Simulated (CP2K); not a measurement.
Band structure of CaZn (P1, 2 atoms in the cell).

```xyz
2
Lattice="4.8561 0.0000 0.0000 3.2755 3.5850 0.0000 3.2755 1.4441 3.2813" Properties=species:S:1:pos:R:3 pbc="T T T"
Ca    -0.0446    -0.0174    -0.0189
Zn     5.7481     2.5320     1.6596
```

Method of the run: PBEsol, GPW, DZVP-MOLOPT-SR-GTH basis, GTH-PBE potentials (GTH_POTENTIALS) (CP2K).

Settings: CUTOFF = 600 Ry; REL_CUTOFF = 50 Ry; SMEAR/METHOD = GAUSSIAN; SIGMA = 0.2 eV; KPOINTS/SCHEME = MONKHORST-PACK 7 7 7; XC_FUNCTIONAL = PBE:PBESOL; Ca/BASIS_SET = DZVP-MOLOPT-SR-GTH-q10; Ca/POTENTIAL = GTH-PBE-q10; Zn/BASIS_SET = DZVP-MOLOPT-SR-GTH-q12; Zn/POTENTIAL = GTH-PBE-q12; METHOD = GPW; EPS_DEFAULT = 1e-10; EXTRAPOLATION = USE_GUESS; NGRIDS = 5.

The starting cell comes from a database of computed structures (which also holds hypothetical and non-ambient phases and stackings), without a prior relaxation at this level. Its atoms were displaced at random from the sites of space group no. 166. Values carry the incompleteness of an atom-centred basis. The potentials were made for another functional than the one used.

Levels in eV from the Fermi level, bands 8 to 13:
```
point      8      9     10     11     12    13
-----  -----  -----  -----  -----  -----  ----
Γ      -6.88  -6.88  -6.03   1.18   2.16  2.95
L      -6.88  -6.79  -3.15  -1.86   0.22  1.95
Z      -6.86  -6.86  -4.58  -2.80   2.23  2.23
F      -6.87  -6.79  -3.39  -0.94   0.89  1.25
P1     -6.88  -6.80  -3.33  -0.87  -0.36  2.22
P      -6.88  -6.80  -3.33  -0.87  -0.36  2.22
```

Bands cross the Fermi level along this path, so the cell is metallic at this level.

Higher empty bands are left out: an atom-centred basis made for the valence describes them poorly.
